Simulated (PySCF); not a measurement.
Gas-phase reaction: 4 C2H2 (acetylene) + CH4 = 3 C3H4 (propyne)

Computed with PySCF (xtb for GFN2) and rigid-rotor harmonic-oscillator thermochemistry at 1 bar. 'Table' is the NASA 1993 thermochemical table (part measured, part estimated). † marks an energy on the PBE0/def2-TZVP geometry and frequencies; other levels use their own. All species are closed-shell singlets. B3LYP is the form with VWN-RPA correlation. The harmonic model lacks anharmonicity and excited electronic states, which grow with temperature; levels with a mode under 35 cm⁻¹ are left out.

```json
[
 {"level": "table", "ΔH°(298 K), kJ": "-284.7", "minus table": "-", "ΔG°(1000 K), kJ": "-30.1"},
 {"level": "B3LYP/def2-TZVP†", "ΔH°(298 K), kJ": "-287.7", "minus table": "-3.0", "ΔG°(1000 K), kJ": "-31.5"},
 {"level": "GFN2-xTB", "ΔH°(298 K), kJ": "-361.3", "minus table": "-76.6", "ΔG°(1000 K), kJ": "-106.2"},
 {"level": "HF/def2-TZVP†", "ΔH°(298 K), kJ": "-268.2", "minus table": "16.5", "ΔG°(1000 K), kJ": "-12.0"},
 {"level": "M06-2X/def2-TZVP†", "ΔH°(298 K), kJ": "-306.9", "minus table": "-22.2", "ΔG°(1000 K), kJ": "-50.7"},
 {"level": "PBE0/def2-QZVP†", "ΔH°(298 K), kJ": "-342.4", "minus table": "-57.7", "ΔG°(1000 K), kJ": "-86.1"},
 {"level": "PBE0/def2-SVP†", "ΔH°(298 K), kJ": "-380.2", "minus table": "-95.5", "ΔG°(1000 K), kJ": "-123.9"},
 {"level": "PBE0/def2-TZVP", "ΔH°(298 K), kJ": "-346.5", "minus table": "-61.8", "ΔG°(1000 K), kJ": "-90.3"},
 {"level": "ωB97X-V/def2-TZVP†", "ΔH°(298 K), kJ": "-325.0", "minus table": "-40.3", "ΔG°(1000 K), kJ": "-68.7"}
]
```
